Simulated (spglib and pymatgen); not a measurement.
SrAg2: a form to analyse

Data:

```yaml
crystal:
  lattice:
    - [-2.38130, 3.88126, 4.15726]
    - [2.38130, -3.88126, 4.15726]
    - [2.38130, 3.88126, -4.15726]
  atoms:
    - { symbol: Sr, position: [0.29501, 0.04501, 0.25000] }
    - { symbol: Sr, position: [0.70499, 0.95499, 0.75000] }
    - { symbol: Ag, position: [0.28310, 0.33769, 0.94541] }
    - { symbol: Ag, position: [0.71690, 0.66231, 0.05459] }
    - { symbol: Ag, position: [0.89228, 0.33769, 0.55459] }
    - { symbol: Ag, position: [0.10772, 0.66231, 0.44541] }
```

Find the space group, the conventional cell and the occupied Wyckoff positions.

Orthorhombic, point group mmm, Pearson symbol oI12; the primitive cell holds 6 atoms. Sites, in one of the equivalent choices of origin:

Space group Imma (No. 74); a = 4.7626 Å, b = 7.7625 Å, c = 8.3145 Å, α = 90.00°, β = 90.00°, γ = 90.00°

```csv
atom,site,symmetry,x,y,z
Sr,4e,mm2,0.0000,0.2500,0.0450
Ag,8h,m..,0.0000,0.0546,0.6623
```

Coordinates from mp-30356 of the Materials Project (computed, not measured). Worked out with spglib and pymatgen to 0.01 Å.
